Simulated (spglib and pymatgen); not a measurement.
**Co21(B3Sb)2: one structure**

Here is the system:

```
CELL_PARAMETERS angstrom
      0.00000     5.27133     5.27133
      5.27133     0.00000     5.27133
      5.27133     5.27133     0.00000
ATOMIC_POSITIONS crystal
  Co 0.00000 0.00000 0.00000
  Co 0.61641 0.61641 0.15077
  Co 0.38359 0.38359 0.84923
  Co 0.38359 0.84923 0.38359
  Co 0.61641 0.15077 0.61641
  Co 0.61641 0.61641 0.61641
  Co 0.38359 0.38359 0.38359
  Co 0.84923 0.38359 0.38359
  Co 0.15077 0.61641 0.61641
  Co 0.00000 0.00000 0.33384
  Co 0.00000 0.00000 0.66616
  Co 0.33384 0.66616 0.00000
  Co 0.66616 0.33384 0.00000
  Co 0.33384 0.00000 0.00000
  Co 0.66616 0.00000 0.00000
  Co 0.00000 0.33384 0.66616
  Co 0.00000 0.66616 0.33384
  Co 0.00000 0.33384 0.00000
  Co 0.00000 0.66616 0.00000
  Co 0.66616 0.00000 0.33384
  Co 0.33384 0.00000 0.66616
  B  0.72356 0.72356 0.27644
  B  0.27644 0.27644 0.72356
  B  0.27644 0.72356 0.72356
  B  0.72356 0.27644 0.27644
  B  0.72356 0.27644 0.72356
  B  0.27644 0.72356 0.27644
  Sb 0.75000 0.75000 0.75000
  Sb 0.25000 0.25000 0.25000
```

Q: What is the symmetry of this crystal? Give space group, standard cell and sites.

A: Cubic, point group m-3m, Pearson symbol cF116; the primitive cell holds 29 atoms. Sites, in one of the equivalent choices of origin:

Space group Fm-3m (No. 225); a = 10.543 Å, b = 10.543 Å, c = 10.543 Å, α = 90.00°, β = 90.00°, γ = 90.00°

| atom | site | symmetry | x | y | z |
|---|---|---|---|---|---|
| Co | 4a | m-3m | 0.0000 | 0.0000 | 0.0000 |
| Co | 32f | .3m | 0.3836 | 0.3836 | 0.3836 |
| Co | 48h | m.m2 | 0.0000 | 0.1669 | 0.1669 |
| B | 24e | 4m.m | 0.0000 | 0.0000 | 0.2764 |
| Sb | 8c | -43m | 0.2500 | 0.2500 | 0.2500 |

Structure: Materials Project mp-505544, relaxed with DFT. (spglib and pymatgen; tolerance 0.01 Å.)
